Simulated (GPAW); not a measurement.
```xyz
6
Lattice="3.1205 0.0000 0.0000 -1.5603 2.7025 0.0000 0.0000 0.0000 12.7187" Properties=species:S:1:pos:R:3 pbc="T T T"
W     -0.0001     1.7917     3.1649
W      1.5599     0.9157     9.5466
S      0.0068     1.8048     8.0366
S      1.5658     0.9122     4.6969
S      1.5596     0.8896     1.6402
S     -0.0112     1.7934    11.0709
```

Method of the run: PBE, GPAW PAW datasets PBE (gpaw-data 1.0.1) (plane waves; GPAW).

The set-up and first iterations of a GPAW log for WS2 (P1, 6 atoms in the cell):

```
Input parameters:
  convergence: {bands: -4}
  kpts: {gamma: True,
         size: (6, 6, 2)}
  maxiter: 120
  mode: {ecut: 550.0,
         name: pw}
  nbands: -6
  occupations: {fixmagmom: False,
                name: fermi-dirac,
                width: 0.0}
  symmetry: {symmorphic: False,
             tolerance: 0.0005}
  xc: PBE

species:
  W:
    name: Tungsten
    Z: 74.0
    valence: 14
    core: 60
    charge: 0.0
    file: W.PBE.gz

    # Using partial waves for W as LCAO basis

  S:
    name: Sulfur
    Z: 16.0
    valence: 6
    core: 10
    charge: 0.0
    file: S.PBE.gz

    # Using partial waves for S as LCAO basis

Reference energy: -920973.822900  # eV

Spin-paired calculation

Convergence criteria:
 Maximum [total energy] change in last 3 cyles: 0.0005 eV / valence electron
 Maximum integral of absolute [dens]ity change: 0.0001 electrons / valence electron
   [... lines left out ...]
  Backend: pulay
  Linear mixing parameter: 0.05
  old densities: 5
  Damping of long wavelength oscillations: 50

Hamiltonian:
  XC and Coulomb potentials evaluated on a 36*36*140 grid
  External potential:
    NoExternalPotential

XC parameters: PBE with 2 nearest neighbor stencil

Number of atoms: 6
Number of atomic orbitals: 42
Number of bands in calculation: 32
Number of valence electrons: 52
Bands to converge: 28

Density initialized from atomic densities
  32 bands from LCAO basis set

Atomic positions and initial magnetic moments

Positions:
   0 W     -0.000100    1.791657    3.164938    ( 0.0000,  0.0000,  0.0000)
   1 W      1.559876    0.915684    9.546552    ( 0.0000,  0.0000,  0.0000)
   2 S      0.006834    1.804797    8.036587    ( 0.0000,  0.0000,  0.0000)
   3 S      1.565798    0.912227    4.696894    ( 0.0000,  0.0000,  0.0000)
   4 S      1.559628    0.889618    1.640244    ( 0.0000,  0.0000,  0.0000)
   5 S     -0.011232    1.793406   11.070928    ( 0.0000,  0.0000,  0.0000)

Unit cell:
           periodic     x           y           z      points  spacing
  1. axis:    yes    3.120536    0.000000    0.000000    18     0.1501
  2. axis:    yes   -1.560268    2.702463    0.000000    18     0.1501
  3. axis:    yes    0.000000    0.000000   12.718714    70     0.1817

  Lengths:   3.120536   3.120536  12.718714
  Angles:   90.000000  90.000000 120.000004

Effective grid spacing dv^(1/3) = 0.1679
     iter     time        total  log10-change:
                         energy   eigst   dens
iter:   1 --:--:--   -44.647311   +0.42
iter:   2 --:--:--   -44.743200   -0.65  -1.23
iter:   3 --:--:--   -44.478739   -1.58  -1.24
iter:   4 --:--:--   -44.165803   -1.13  -1.31
iter:   5 --:--:--   -44.301703   -1.67  -1.68
iter:   6 --:--:--   -44.192062   -1.76  -1.80
iter:   7 --:--:--   -44.155961   -2.23  -2.02
iter:   8 --:--:--   -44.149896   -2.96  -2.45
iter:   9 --:--:--   -44.149464c  -4.05  -2.78
iter:  10 --:--:--   -44.150888c  -3.57  -2.86
iter:  11 --:--:--   -44.149515c  -4.32  -2.79
iter:  12 --:--:--   -44.149397c  -4.32  -3.18
iter:  13 --:--:--   -44.149354c  -5.19  -3.53
iter:  14 --:--:--   -44.149354c  -5.65  -3.82
iter:  15 --:--:--   -44.149355c  -5.65  -3.86
iter:  16 --:--:--   -44.149350c  -6.17  -3.91
iter:  17 --:--:--   -44.149350c  -6.41  -4.04c
iter:  18 --:--:--   -44.149350c  -6.51  -4.08c
```

Q: How does the run end?

A: The run converged in 31 iterations. Its thresholds were met; that alone does not show that basis and mesh suffice. It ends on: free energy E − TS (from the program's reference atoms) -44.1493 eV; top of the valence band (on the code's own zero) 8.67 eV; gap on the k-point mesh 1.19 eV; pressure 13.32 GPa; largest force (vector length) 1.848 eV/Å. The log goes on:

```
iter:  19 --:--:--   -44.149350c  -6.43  -4.09c
iter:  20 --:--:--   -44.149350c  -6.57  -4.52c
iter:  21 --:--:--   -44.149349c  -6.63  -4.60c
   [... 5 lines left out ...]
iter:  27 --:--:--   -44.149349c  -7.29  -4.96c
iter:  28 --:--:--   -44.149349c  -7.15  -5.03c
iter:  29 --:--:--   -44.149349c  -7.22  -5.29c
iter:  30 --:--:--   -44.149349c  -6.67  -5.35c
iter:  31 --:--:--   -44.149349c  -7.52c -5.45c
Converged after 31 iterations.

Dipole moment: (0.000500, 0.007710, -0.010390) |e|*Ang

Energy contributions relative to reference atoms: (reference = -920973.822900)

Kinetic:        +65.201455
Potential:      -63.737642
External:        +0.000000
XC:             -45.892983
Entropy (-ST):   +0.000000
Local:           +0.279821
SIC:             +0.000000
--------------------------
Free energy:    -44.149349
Extrapolated:   -44.149349

Showing only first 2 kpts
 Kpt  Band  Eigenvalues  Occupancy
  0    24      7.57247    2.00000
  0    25      8.66629    2.00000
  0    26     10.98562    0.00000
  0    27     11.03973    0.00000

  1    24      8.30179    2.00000
  1    25      8.33576    2.00000
  1    26     10.98460    0.00000
  1    27     11.03863    0.00000

Fermi level: 9.25953

Gap: 1.186 eV
Transition (v -> c):
  (s=0, k=0, n=25, [0.00, 0.00, 0.00]) -> (s=0, k=8, n=26, [0.17, -0.33, 0.00])
Direct/indirect transitions are different
Direct gap: 1.821 eV
   [... lines left out ...]
Energy (eV): -44.149349

Forces in eV/Ang:
  0 W     0.06576    0.25188    0.13417
  1 W    -0.04570   -0.45154    0.27262
  2 S    -0.09100    0.16108   -1.83888
  3 S    -0.07058   -0.25698    1.36423
  4 S     0.00440    0.00640   -1.48636
  5 S     0.13713    0.28916    1.55420

Stress tensor:
    -0.078810    -0.000393    -0.002122
    -0.000393    -0.073273     0.001880
    -0.002122     0.001880    -0.097327
Stress (GPa, Voigt): [-12.6267 -11.7397 -15.5934   0.3013  -0.34    -0.063 ]
```

For comparison: a first run was changed to give this one (lattice scaled by 0.98), and from it to this one the free energy goes up by 53.5 meV/atom, the pressure goes from 2.41 to 13.32 GPa, the largest force goes from 0.620 to 1.848 eV/Å and the gap on the mesh stays at 1.186 eV.

The starting cell comes from a database of computed structures (which also holds hypothetical and non-ambient phases and stackings), without a prior relaxation at this level. Its atoms were displaced at random from the sites of space group no. 194. For this run, on top of that: lattice scaled by 0.98. Spin-orbit coupling is off. With a pressure of about 13 GPa the cell is away from its equilibrium volume at this level. Forces in this geometry exceed 1 eV/Å.

The run was DFT PBE, plane waves, GPAW PAW datasets PBE (gpaw-data 1.0.1). Main settings of its input:

```
setting                    value
-------------------  -----------
mode                          pw
ecut                      550 eV
xc                           PBE
kpts                       6 6 2
mesh shift (steps)         0 0 0
occupations.name     fermi-dirac
occupations.width           0 eV
nbands                        -6
convergence.bands             -4
symmetry.symmorphic        false
symmetry.tolerance        0.0005
maxiter                      120
```
